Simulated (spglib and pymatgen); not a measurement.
Space group P-1 (No. 2); a = 6.372 Å, b = 7.962 Å, c = 9.412 Å, α = 105.21°, β = 108.32°, γ = 101.56°

| atom | site | symmetry | x | y | z |
|---|---|---|---|---|---|
| Cr | 2i | 1 | 0.3801 | 0.4570 | 0.1092 |
| Cr | 2i | 1 | 0.0499 | 0.7171 | 0.5238 |
| Co | 2i | 1 | 0.2967 | 0.8125 | 0.2959 |
| Co | 1a | -1 | 0.0000 | 0.0000 | 0.0000 |
| P | 2i | 1 | 0.2218 | 0.1464 | 0.7660 |
| P | 2i | 1 | 0.3910 | 0.2324 | 0.3659 |
| P | 2i | 1 | 0.9060 | 0.4038 | 0.1668 |
| O | 2i | 1 | 0.7903 | 0.0522 | 0.2958 |
| O | 2i | 1 | 0.2217 | 0.1983 | 0.9392 |
| O | 2i | 1 | 0.6290 | 0.2381 | 0.4915 |
| O | 2i | 1 | 0.0095 | 0.1850 | 0.6559 |
| O | 2i | 1 | 0.1203 | 0.5357 | 0.1612 |
| O | 2i | 1 | 0.8828 | 0.2088 | 0.0846 |
| O | 2i | 1 | 0.0712 | 0.5482 | 0.6551 |
| O | 2i | 1 | 0.2688 | 0.0357 | 0.2381 |
| O | 2i | 1 | 0.6854 | 0.4567 | 0.0811 |
| O | 2i | 1 | 0.2490 | 0.2856 | 0.4641 |
| O | 2i | 1 | 0.4479 | 0.3663 | 0.2834 |
| O | 2i | 1 | 0.4521 | 0.2670 | 0.7692 |

List all atoms of the conventional cell.

37 atoms, in fractional coordinates:

```
atom       x       y       z
----  ------  ------  ------
Cr    0.3801  0.4570  0.1092
Cr    0.6199  0.5430  0.8908
Cr    0.0499  0.7171  0.5238
Cr    0.9501  0.2829  0.4762
Co    0.2967  0.8125  0.2959
Co    0.7033  0.1875  0.7041
Co    0.0000  0.0000  0.0000
P     0.2218  0.1464  0.7660
P     0.7782  0.8536  0.2340
P     0.3910  0.2324  0.3659
P     0.6090  0.7676  0.6341
P     0.0940  0.5962  0.8332
P     0.9060  0.4038  0.1668
O     0.2097  0.9478  0.7042
O     0.7903  0.0522  0.2958
O     0.2217  0.1983  0.9392
O     0.7783  0.8017  0.0608
O     0.3710  0.7619  0.5085
O     0.6290  0.2381  0.4915
O     0.0095  0.1850  0.6559
O     0.9905  0.8150  0.3441
O     0.1203  0.5357  0.1612
O     0.8797  0.4643  0.8388
O     0.1172  0.7912  0.9154
O     0.8828  0.2088  0.0846
O     0.0712  0.5482  0.6551
O     0.9288  0.4518  0.3449
O     0.2688  0.0357  0.2381
O     0.7312  0.9643  0.7619
O     0.3146  0.5433  0.9189
O     0.6854  0.4567  0.0811
O     0.2490  0.2856  0.4641
O     0.7510  0.7144  0.5359
O     0.4479  0.3663  0.2834
O     0.5521  0.6337  0.7166
O     0.4521  0.2670  0.7692
O     0.5479  0.7330  0.2308
```

The structure is the DFT-relaxed one (GGA, GGA+U or r2SCAN) of Materials Project entry mp-17223. By spglib and pymatgen, symprec 0.01 Å.
